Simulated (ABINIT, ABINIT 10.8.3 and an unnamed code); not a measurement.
**KNa3H4 (Pm-3m): Bethe-Salpeter spectra with ABINIT**

Aim: the absorption spectrum of KNa3H4 (Pm-3m) with electron-hole interaction, and what each part of the kernel does.

Program: ABINIT 10.8.3 and the unnamed code. Level of theory: LDA and many-body steps on it, plane waves. Results are calculated unless marked as measured.

Report form: the programs' logs are mostly left out.

## (1) The structure

It takes space group Pm-3m (No. 221, cubic). The conventional cell has a = 5.119 Å, b = 5.119 Å, c = 5.119 Å, α = 90.00°, β = 90.00°, γ = 90.00°. Nearest to K lie 6 H at 2.56 Å. Nearest to Na lie 6 H at 2.56 Å. Nearest to H lie 6 Na at 2.56 Å. Nearest to H lie 4 Na at 2.56 Å and 2 K at 2.56 Å. Farther neighbours are not listed.

The cell and positions are those that the Materials Project relaxed with its own functionals (PBE, PBE+U or r2SCAN), kept fixed.

## (2) Empty states on the mesh, 2×2×2 mesh, 93 bands

This step: ABINIT 10.8.3; DFT, LDA, plane waves, norm-conserving pseudopotentials.

The sums over transitions need many empty states on a uniform mesh; this step solves for them.

run.abi

```
acell 3*1.0 Angstrom
rprim 
  5.118641000000 0.000000000000 0.000000000000
  0.000000000000 5.118641000000 0.000000000000
  0.000000000000 0.000000000000 5.118641000000
ntypat 3
znucl 19 11 1
natom 8
typat 1 2 2 2 3 3 3 3
xred 
  0.500000000000 0.500000000000 0.500000000000
  -0.000000000000 -0.000000000000 0.500000000000
  -0.000000000000 0.500000000000 -0.000000000000
  0.500000000000 -0.000000000000 -0.000000000000
  -0.000000000000 -0.000000000000 -0.000000000000
  0.500000000000 0.500000000000 -0.000000000000
  0.500000000000 -0.000000000000 0.500000000000
  -0.000000000000 0.500000000000 0.500000000000
pp_dirpath "pseudos"
pseudos "K.upf, Na.upf, H.upf"
ecut 38
ngkpt 2 2 2
nshiftk 1
shiftk 0 0 0
kptopt 1
chksymbreak 0
iscf -2
irdden 1
istwfk *1
nband 93
nbdbuf 8
tolwfr 1e-09
nstep 60
prtvol 0
indata_prefix "in"
outdata_prefix "out"
tmpdata_prefix "tmp"
```

Launch:

```bash
> OMP_NUM_THREADS=1 mpirun -n 4 abinit run.abi > log
```

Numbers from this step:

| Quantity | Value |
| --- | --- |
| gap | 2.594 eV |
| k of the valence top | 0.5, 0, 0 |
| k of the conduction bottom | 0.5, 0.5, 0.5 |
| least direct gap | 3.160 eV |
| k points computed | 4 |
| lowest point of the top converged band, above the valence top | 30.90 eV |

On this mesh the gap is 2.594 eV.

The density comes from a self-consistent run that is not shown.

## (3) Screening, 2×2×2 mesh, 85 bands, screening to 98 eV

The RPA dielectric matrix is built and inverted for each q.

This step: RPA screening on LDA, plane waves, norm-conserving pseudopotentials.

run.abi: that of step 2 with these lines changed.

```diff
@@ -26,10 +26,11 @@
 chksymbreak 0
-iscf -2
-irdden 1
 istwfk *1
-nband 93
-nbdbuf 8
-tolwfr 1e-09
-nstep 60
-prtvol 0
+occopt 1
+irdwfk 1
+optdriver 3
+nband 85
+ecuteps 3.6
+inclvkb 2
+awtr 1
+symchi 1
 indata_prefix "in"
```

This step gave:

```
ε∞ with local fields, on this mesh, along the program's q direction : 3.271
the same without local fields                                       : 3.682
plasma frequency                                                    : 20.28 eV
plane waves in the screening matrix                                 : 305
```

Local fields lower ε∞ by 11 %. On a Γ-centred mesh this coarse the value itself is usually too large, while a short band sum pulls it down.

## (4) Self-energy, 2×2×2 mesh, 85 bands, screening to 98 eV

The self-energy is evaluated for the states that the input lists, and the levels follow from it, in one-shot runs by the linearised quasiparticle equation.

This step: G0W0 on LDA, plane waves, norm-conserving pseudopotentials.

run.abi: that of step 3 with these lines changed.

```diff
@@ -29,8 +29,19 @@
 irdwfk 1
-optdriver 3
+optdriver 4
 nband 85
+gwcalctyp 0
+ecutsigx 38
+symsigma 1
+nkptgw 3
+kptgw 
+  0.5000000000 0.0000000000 0.0000000000
+  0.5000000000 0.5000000000 0.5000000000
+  0.0000000000 0.0000000000 0.0000000000
+bdgw 
+  19 22
+  18 23
+  18 23
 ecuteps 3.6
-inclvkb 2
-awtr 1
-symchi 1
+irdscr 1
+ppmodel 1
 indata_prefix "in"
```

Numbers from this step:

- G0W0 gap on the points computed: 4.716 eV
- starting gap on the mesh: 2.594 eV
- k of the valence top: 0.5, 0, 0
- k of the conduction bottom: 0.5, 0.5, 0.5
- least direct G0W0 gap on the computed points: 5.358 eV

The gap on the mesh goes from 2.59 eV to 4.72 eV, a correction of +2.12 eV.

The gap opens by 2.122 eV; the next steps shift the empty bands rigidly by 2.122 eV. The least direct G0W0 gap is 5.358 eV, so this shift leaves the direct transitions −0.08 eV off.

## (5) Excitons

Optical absorption needs the electron-hole interaction, solved here in a basis of vertical transitions on the mesh.

This step: Bethe-Salpeter equation on LDA with a scissors shift, plane waves, norm-conserving pseudopotentials.

run.abi: that of step 4 with these lines changed.

```diff
@@ -29,19 +29,17 @@
 irdwfk 1
-optdriver 4
-nband 85
-gwcalctyp 0
-ecutsigx 38
-symsigma 1
-nkptgw 3
-kptgw 
-  0.5000000000 0.0000000000 0.0000000000
-  0.5000000000 0.5000000000 0.5000000000
-  0.0000000000 0.0000000000 0.0000000000
-bdgw 
-  19 22
-  18 23
-  18 23
+optdriver 99
+bs_calctype 1
+mbpt_sciss 2.122 eV
+bs_loband 17
+nband 29
+bs_exchange_term 1
+bs_coulomb_term 11
+bs_coupling 0
+bs_algorithm 1
+bs_freq_mesh 0 11 0.1 eV
+zcut 0.15 eV
 ecuteps 3.6
+ecutwfn 19
+inclvkb 2
 irdscr 1
-ppmodel 1
 indata_prefix "in"
```

Numbers from this step:

| Quantity | Value |
| --- | --- |
| direct gap of the transition levels | 5.282 eV |
| transitions in the window | 288 |
| first strong exciton (over a fiftieth of the strongest listed) | 4.235 eV |
| lowest state | 4.201 eV |
| binding of the lowest state below the direct gap | 1.081 eV |
| Coulomb term of one mesh cell | 1.221 eV |

The binding is 0.89 times the screened Coulomb term of one mesh cell (1.22 eV), so it is not shown settled.

The lowest state lies at 4.201 eV, 1.081 eV under the direct gap.

Lines within 3 meV are set at the lowest of them, and the highest group, which the list may cut short, is left out. Lines of the exciton spectrum (strongest = 100):

| position (eV) | lines merged | oscillator strength, relative |
| --- | --- | --- |
| 4.201 | 3 | 0.0 |
| 4.235 | 3 | 100 |
| 4.263 | 3 | 0.0 |
| 4.782 | 3 | 29 |
| 5.373 | 3 | 67 |

The ε₂ has structure finer than the step of the table below, so its rows give means over 0.25 eV, whole bins alone (the curve runs from 0 to 10.9 eV). Peaks (eV: height): BSE 4.200: 11.9, 5.400: 8.86, 7.000: 3.80; no electron-hole interaction 5.300: 6.32, 5.800: 3.69, 6.700: 8.35, 8.500: 5.42, 9.600: 2.44; Kohn-Sham, no shift 3.200: 6.02, 3.700: 3.67, 4.600: 7.95, 6.400: 5.38, 7.400: 2.35.

Mean over the three Cartesian directions of q; broadening 0.15 eV; transition window only. Limits: finite bands, cutoff and mesh; coarse k mesh; exciton not shown settled in the k mesh. Table of ε₂ by photon energy; means over each step:

```csv
photon energy (eV),BSE,no electron-hole interaction,"Kohn-Sham, no shift"
0.25,0.00666,0.00275,0.00983
0.50,0.0136,0.00555,0.0202
0.75,0.0210,0.00850,0.0317
1.00,0.0292,0.0115,0.0453
1.25,0.0385,0.0149,0.0620
1.50,0.0495,0.0185,0.0842
1.75,0.0630,0.0227,0.115
2.00,0.0801,0.0274,0.164
2.25,0.103,0.0328,0.248
2.50,0.134,0.0394,0.428
2.75,0.179,0.0473,0.966
3.00,0.250,0.0574,3.39
3.25,0.375,0.0703,4.63
3.50,0.634,0.0877,2.69
3.75,1.34,0.112,2.93
4.00,4.50,0.150,1.64
4.25,9.94,0.211,2.62
4.50,4.83,0.331,6.77
4.75,4.31,0.626,5.43
5.00,3.31,1.82,4.06
5.25,5.99,4.99,3.38
5.50,6.26,3.16,1.65
5.75,4.13,3.06,2.03
6.00,3.58,2.14,3.40
6.25,2.82,1.76,4.48
6.50,1.50,4.70,4.70
6.75,1.59,6.81,2.44
7.00,3.26,4.50,1.54
7.25,2.79,3.88,2.09
7.50,1.60,2.35,2.11
7.75,1.15,1.55,1.16
8.00,0.954,2.85,0.833
8.25,1.15,3.85,1.20
8.50,1.44,4.96,1.14
8.75,0.843,3.66,1.41
9.00,0.554,1.64,1.11
9.25,0.853,1.84,0.648
9.50,0.989,2.22,0.559
9.75,0.453,1.64,0.359
10.00,0.217,0.869,0.148
10.25,0.220,1.03,0.0908
10.50,0.231,1.18,0.0666
10.75,0.168,1.28,0.0527
```

## (6) Triplet (no exchange term)

run.abi: that of step 5 with these lines changed.

```diff
@@ -33,4 +33,4 @@
 bs_loband 17
-nband 29
-bs_exchange_term 1
+nband 25
+bs_exchange_term 0
 bs_coulomb_term 11
@@ -38,3 +38,3 @@
 bs_algorithm 1
-bs_freq_mesh 0 11 0.1 eV
+bs_freq_mesh 0 9 0.05 eV
 zcut 0.15 eV
```

The lowest triplet lies at 3.998 eV; without spin-orbit coupling triplets are dark, so no spectrum is read.

## (7) Beyond Tamm-Dancoff

run.abi: that of step 6 with these lines changed.

```diff
@@ -34,5 +34,5 @@
 nband 25
-bs_exchange_term 0
+bs_exchange_term 1
 bs_coulomb_term 11
-bs_coupling 0
+bs_coupling 1
 bs_algorithm 1
```

This step gave:

| Property | Result |
| --- | --- |
| direct gap of the transition levels | 5.282 eV |
| transitions in the window | 160 |
| lowest state | 4.2 eV |
| binding of the lowest state below the direct gap | 1.082 eV |
| Coulomb term of one mesh cell | 1.221 eV |

The binding is 0.89 times the screened Coulomb term of one mesh cell (1.22 eV), so it is not shown settled.

The lowest state lies at 4.200 eV, 1.082 eV under the direct gap.

## (8) Dielectric constant by perturbation theory

This step: unnamed code; DFT, LDA, linear response to an electric field, plane waves, PAW.

The response to a uniform field gives ε∞, a yardstick for the screening that GW builds on its mesh.

input.yaml

```yaml
crystal:
  lattice:
    - [5.118641, 0.0, 0.0]
    - [0.0, 5.118641, 0.0]
    - [0.0, 0.0, 5.118641]
  atoms:
    - { symbol: K, position: [0.5, 0.5, 0.5] }
    - { symbol: Na, position: [0.0, 0.0, 0.5] }
    - { symbol: Na, position: [0.0, 0.5, 0.0] }
    - { symbol: Na, position: [0.5, 0.0, 0.0] }
    - { symbol: H, position: [0.0, 0.0, 0.0] }
    - { symbol: H, position: [0.5, 0.5, 0.0] }
    - { symbol: H, position: [0.5, 0.0, 0.5] }
    - { symbol: H, position: [0.0, 0.5, 0.5] }
kpoints:
  mp_grid: { grid: [4, 4, 4] }
hamiltonian:
  xc: lda
scf:
  occupations: { method: fixed }
dielectric: {}
```

Launch:

```bash
> dft run input.yaml --threads 4 --pin off --max-ram 7372MiB --backend cpu --events-out ev --progress --plain --runs-dir out
```

The job ended after 11 s (4 threads; peak memory 0.58 GiB).

The field response gives a mean ε∞ of 3.28, which the model screening below takes as its input.

## (9) Model screening

This step: ABINIT 10.8.3; Bethe-Salpeter equation on LDA with a scissors shift, plane waves, norm-conserving pseudopotentials.

run.abi: that of step 7 with these lines changed.

```diff
@@ -33,8 +33,8 @@
 bs_loband 17
-nband 25
+nband 29
 bs_exchange_term 1
-bs_coulomb_term 11
-bs_coupling 1
-bs_algorithm 1
-bs_freq_mesh 0 9 0.05 eV
+bs_coulomb_term 21
+bs_coupling 0
+bs_algorithm 2
+bs_freq_mesh 0 11 0.1 eV
 zcut 0.15 eV
@@ -43,3 +43,6 @@
 inclvkb 2
-irdscr 1
+mdf_epsinf 3.28
+irdden 1
+bs_haydock_niter 300
+bs_haydock_tol -0.02 0
 indata_prefix "in"
```

Launch:

```bash
> OMP_NUM_THREADS=1 mpirun -n 4 abinit run.abi > log
```

This step gave:

```yaml
direct_gap_of_the_transition_levels: 5.282 eV
transitions_in_the_window: 288
coulomb_term_of_one_mesh_cell: 1.219 eV
```

## (10) Empty states on the mesh, 4×4×4 mesh, 40 bands

This step: DFT, LDA, plane waves, norm-conserving pseudopotentials.

run.abi: that of step 9 with these lines changed.

```diff
@@ -21,28 +21,15 @@
 ecut 38
-ngkpt 2 2 2
+ngkpt 4 4 4
 nshiftk 1
-shiftk 0 0 0
-kptopt 1
+shiftk 0.11 0.21 0.31
+kptopt 3
 chksymbreak 0
+iscf -2
+irdden 1
 istwfk *1
-occopt 1
-irdwfk 1
-optdriver 99
-bs_calctype 1
-mbpt_sciss 2.122 eV
-bs_loband 17
-nband 29
-bs_exchange_term 1
-bs_coulomb_term 21
-bs_coupling 0
-bs_algorithm 2
-bs_freq_mesh 0 11 0.1 eV
-zcut 0.15 eV
-ecuteps 3.6
-ecutwfn 19
-inclvkb 2
-mdf_epsinf 3.28
-irdden 1
-bs_haydock_niter 300
-bs_haydock_tol -0.02 0
+nband 40
+nbdbuf 4
+tolwfr 1e-09
+nstep 60
+prtvol 0
 indata_prefix "in"
```

Numbers from this step:

- gap: 2.700 eV
- k of the valence top: 0.0275, 0.0525, -0.4225
- k of the conduction bottom: -0.4725, -0.4475, -0.4225
- least direct gap: 3.223 eV
- k points computed: 64
- lowest point of the top converged band, above the valence top: 11.22 eV

On this mesh the gap is 2.700 eV.

## (11) Denser, shifted k mesh (4×4×4)

This step: Bethe-Salpeter equation on LDA with a scissors shift, plane waves, norm-conserving pseudopotentials.

run.abi: that of step 10 with these lines changed.

```diff
@@ -26,10 +26,23 @@
 chksymbreak 0
-iscf -2
+istwfk *1
+occopt 1
+irdwfk 1
+optdriver 99
+bs_calctype 1
+mbpt_sciss 2.122 eV
+bs_loband 17
+nband 28
+bs_exchange_term 1
+bs_coulomb_term 21
+bs_coupling 0
+bs_algorithm 2
+bs_freq_mesh 0 11 0.1 eV
+zcut 0.15 eV
+ecuteps 3
+ecutwfn 19
+inclvkb 2
+mdf_epsinf 3.28
 irdden 1
-istwfk *1
-nband 40
-nbdbuf 4
-tolwfr 1e-09
-nstep 60
-prtvol 0
+bs_haydock_niter 300
+bs_haydock_tol -0.02 0
 indata_prefix "in"
```

Numbers from this step:

| Item | Value |
| --- | --- |
| direct gap of the transition levels | 5.345 eV |
| transitions in the window | 2048 |
| Coulomb term of one mesh cell | 0.6094 eV |

## (12) Empty states on the mesh, 4×4×4 mesh, 40 bands

This step: DFT, LDA, plane waves, norm-conserving pseudopotentials.

run.abi: that of step 11 with these lines changed.

```diff
@@ -26,23 +26,10 @@
 chksymbreak 0
+iscf -2
+irdden 1
 istwfk *1
-occopt 1
-irdwfk 1
-optdriver 99
-bs_calctype 1
-mbpt_sciss 2.122 eV
-bs_loband 17
-nband 28
-bs_exchange_term 1
-bs_coulomb_term 21
-bs_coupling 0
-bs_algorithm 2
-bs_freq_mesh 0 11 0.1 eV
-zcut 0.15 eV
-ecuteps 3
-ecutwfn 19
-inclvkb 2
-mdf_epsinf 3.28
-irdden 1
-bs_haydock_niter 300
-bs_haydock_tol -0.02 0
+nband 40
+nbdbuf 4
+tolwfr 1e-09
+nstep 60
+prtvol 0
 indata_prefix "in"
```

Numbers from this step:

```yaml
gap: 2.700 eV
k_of_the_valence_top: 0.0275, 0.0525, -0.4225
k_of_the_conduction_bottom: -0.4725, -0.4475, -0.4225
least_direct_gap: 3.223 eV
k_points_computed: 64
lowest_point_of_the_top_converged_band_above_the_valence_top: 11.22 eV
```

On this mesh the gap is 2.700 eV.

## (13) Denser, shifted k mesh (4×4×4)

This step: Bethe-Salpeter equation on LDA with a scissors shift, plane waves, norm-conserving pseudopotentials.

run.abi: that of step 12 with these lines changed.

```diff
@@ -26,10 +26,23 @@
 chksymbreak 0
-iscf -2
+istwfk *1
+occopt 1
+irdwfk 1
+optdriver 99
+bs_calctype 1
+mbpt_sciss 2.122 eV
+bs_loband 17
+nband 28
+bs_exchange_term 1
+bs_coulomb_term 21
+bs_coupling 0
+bs_algorithm 2
+bs_freq_mesh 0 11 0.1 eV
+zcut 0.15 eV
+ecuteps 3
+ecutwfn 19
+inclvkb 2
+mdf_epsinf 3.28
 irdden 1
-istwfk *1
-nband 40
-nbdbuf 4
-tolwfr 1e-09
-nstep 60
-prtvol 0
+bs_haydock_niter 300
+bs_haydock_tol -0.02 0
 indata_prefix "in"
```

Numbers from this step:

```yaml
direct_gap_of_the_transition_levels: 5.345 eV
transitions_in_the_window: 2048
coulomb_term_of_one_mesh_cell: 0.6094 eV
```

## (14) Two recursion steps

run.abi: that of step 13 with these lines changed.

```diff
@@ -21,6 +21,6 @@
 ecut 38
-ngkpt 4 4 4
+ngkpt 2 2 2
 nshiftk 1
-shiftk 0.11 0.21 0.31
-kptopt 3
+shiftk 0 0 0
+kptopt 1
 chksymbreak 0
@@ -33,16 +33,14 @@
 bs_loband 17
-nband 28
+nband 23
 bs_exchange_term 1
-bs_coulomb_term 21
+bs_coulomb_term 11
 bs_coupling 0
 bs_algorithm 2
-bs_freq_mesh 0 11 0.1 eV
+bs_freq_mesh 0 8 0.05 eV
 zcut 0.15 eV
-ecuteps 3
+ecuteps 3.6
 ecutwfn 19
 inclvkb 2
-mdf_epsinf 3.28
-irdden 1
-bs_haydock_niter 300
-bs_haydock_tol -0.02 0
+irdscr 1
+bs_haydock_niter 2
 indata_prefix "in"
```

The run ended normally, though the input holds a fault or crude settings.

The fault put into this input: two recursion steps.

## (15) The runs together

| run | mesh | transitions | broadening (eV) | direct gap (eV) | lowest state (eV) | binding (eV) | mesh cell's term (eV) | tallest peak (eV) | height |
| --- | --- | --- | --- | --- | --- | --- | --- | --- | --- |
| excitons | 2×2×2 | 288 | 0.15 | 5.282 | 4.201 | 1.081 | 1.221 | 4.20 | 11.9 |
| triplet (no exchange term) | 2×2×2 | 160 | 0.15 | 5.282 | 3.998 | 1.284 | 1.221 | - | - |
| beyond Tamm-Dancoff | 2×2×2 | 160 | 0.15 | 5.282 | 4.200 | 1.082 | 1.221 | 4.25 | 10.9 |
| model screening | 2×2×2 | 288 | 0.15 | 5.282 | - | - | 1.219 | 4.30 | 10.4 |
| denser, shifted k mesh (4×4×4) | 4×4×4 | 2048 | 0.15 | 5.345 | - | - | 0.609 | 4.80 | 9.40 |
| denser, shifted k mesh (4×4×4) | 4×4×4 | 2048 | 0.15 | 5.345 | - | - | 0.609 | 4.80 | 9.40 |

## (16) What came out

| Property | Result |
| --- | --- |
| excitons | lowest state 4.201 eV (not settled in the k mesh) |
| triplet (no exchange term) | lowest state 3.998 eV (not settled in the k mesh) |
| beyond Tamm-Dancoff | lowest state 4.200 eV (not settled in the k mesh) |
| model screening | tallest peak 4.3 eV |
| denser, shifted k mesh (4×4×4) | tallest peak 4.8 eV |
| denser, shifted k mesh (4×4×4) | tallest peak 4.8 eV |

What this shows: On the 2×2×2 mesh the lowest exciton lies at 4.201 eV, 1.081 eV below the direct gap; one cell of the mesh carries a screened Coulomb term of 1.22 eV, so this binding is not shown settled. That state is dark or weak; the first strong one lies at 4.235 eV. Bindings below are those of the lowest state. Triplet (no exchange term), against «excitons (2×2×2)»: the lowest state moves by −0.203 eV (keys changed: nband, bs_exchange_term and bs_freq_mesh). Triplets are dark. Beyond Tamm-Dancoff, against «excitons (2×2×2)»: the lowest state stays within 0.01 eV (keys changed: nband, bs_coupling and bs_freq_mesh). Model screening, against «excitons (2×2×2)»: the tallest peak goes from 4.20 eV to 4.30 eV (keys changed: bs_coulomb_term, bs_algorithm, irdscr, mdf_epsinf, irdden, bs_haydock_niter and bs_haydock_tol). Denser, shifted k mesh (4×4×4), against «model screening (2×2×2)»: the tallest peak goes from 4.30 eV to 4.80 eV (keys changed: ngkpt, shiftk, kptopt, nband, ecuteps and the band window). Denser, shifted k mesh (4×4×4), against «denser, shifted k mesh (4×4×4)»: the tallest peak stays. For «beyond Tamm-Dancoff» the program prints the energy to 0.01 eV alone, so further digits and smaller shifts mean nothing. A rigid shift treats all transitions alike. In the G0W0 table the openings from the upper filled bands to the empty bands at the same k run from +2.04 to +2.22 eV (median +2.20), where the shift is +2.12 eV, so peaks stand off by such differences. Lines within a few meV of each other can be one level split by numerical noise, or distinct levels. Screening is static and electronic alone, and only transitions inside the band window count. The 2×2×2 mesh is coarse for this cell, which bears on the long-range parts of exchange and screening.

[Paths, hosts, dates, memory and timing lines, banners, echoed tables and standing remarks are left out of the program output.]

[Logs are printed without paths, hosts, clocks, repeated set-up lines and the standing remarks that a program may print on its own settings, such as how far it seeks lower states.]

[Runs of the session that timed out or met a known fault of the program may be left out.]

[Hosts, paths, dates, database ids (printed as entryN), source tags and the programs' standing remarks are cut or masked in the printed files.]

[G0W0 gaps are taken among the corrected bands and points alone; a level outside them can change the order at an edge.]

[Where the unnamed code stands beside ABINIT at settings called matched, ABINIT's density can come from a denser mesh and the files from another edition; pairs whose starting gaps differed by over 0.03 eV were left out, so agreement reads better than it is.]
